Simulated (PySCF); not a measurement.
Gas-phase reaction: GeO + 2 GeH₃ ⇌ O + 3 GeH₂

Computed with PySCF and rigid-rotor harmonic-oscillator thermochemistry at 1 bar. † marks an energy on the PBE0/def2-TZVP geometry and frequencies; other levels use their own. MP2 freezes the core. 6-31G* has spherical d functions here. Open shells (unrestricted): GeH₃ (multiplicity 2), O (multiplicity 3, electronic degeneracy 9); the rest are closed-shell singlets. Spin-orbit splitting is ignored; it lowers the true energy and changes the entropy of O. B3LYP is the form with VWN-RPA correlation. Ge: all electrons, no relativistic terms. GeH₃, GeH₂: computed as isolated molecules; such fragments, hydroxides, amides, oligomers or adducts are transient or little studied in the gas. MP2 isn't extrapolated to the basis-set limit; its ΔH°(298 K) is 649.0 kJ in def2-SVP and 674.8 kJ in def2-TZVPP. The harmonic model lacks anharmonicity and excited electronic states, which grow with temperature; levels with a mode under 35 cm⁻¹ are left out.

ΔH° and ΔS° at 298 K: B3LYP/6-31G* 544 kJ, 140 J/K; M06-2X/def2-TZVP† 588 kJ, 140 J/K; MP2/def2-SVP† 649 kJ, 140 J/K.

Question: With the heat capacities included, give log10 K (1 bar) at 800, 1000, 1200, 1400, 1800 K from B3LYP/6-31G*, M06-2X/def2-TZVP†, MP2/def2-SVP†.

Answer: 
```tsv
T (K)	B3LYP/6-31G*	M06-2X/def2-TZVP†	MP2/def2-SVP†
800	-28.1	-31.0	-35.0
1000	-20.9	-23.3	-26.5
1200	-16.2	-18.1	-20.8
1400	-12.8	-14.5	-16.7
1800	-8.3	-9.6	-11.4
```
